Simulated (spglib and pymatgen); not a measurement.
**CeGa₆Pd in P4/mmm**

Space group P4/mmm (No. 123); a = b = 4.3407 Å, c = 7.8339 Å, α = β = γ = 90.00°

```
atom  site  symmetry       x       y       z
----  ----  --------  ------  ------  ------
Ce      1a     4/mmm  0.0000  0.0000  0.0000
Ga      2h       4mm  0.5000  0.5000  0.1509
Ga      4i      2mm.  0.0000  0.5000  0.3274
Pd      1b     4/mmm  0.0000  0.0000  0.5000
```

The cell is strained by +3 % along [110]; perpendicular directions and fractional coordinates are kept.

Task: Give the symmetry of the changed crystal and its independent sites.

Result: Orthorhombic, point group mmm (order 8, from 16), Pearson symbol oS16. Sites in one of the equivalent settings:

Space group Cmmm (No. 65); a = 6.139 Å, b = 6.323 Å, c = 7.834 Å, α = β = γ = 90.00°

| atom | site | symmetry | x | y | z |
|---|---|---|---|---|---|
| Ce | 2a | mmm | 0.0000 | 0.0000 | 0.0000 |
| Ga | 4l | mm2 | 0.0000 | 0.5000 | 0.1509 |
| Ga | 8m | ..2 | 0.2500 | 0.2500 | 0.3274 |
| Pd | 2d | mmm | 0.5000 | 0.5000 | 0.5000 |

Structure: Materials Project mp-580215, relaxed with DFT. Worked out with spglib and pymatgen to 0.01 Å.
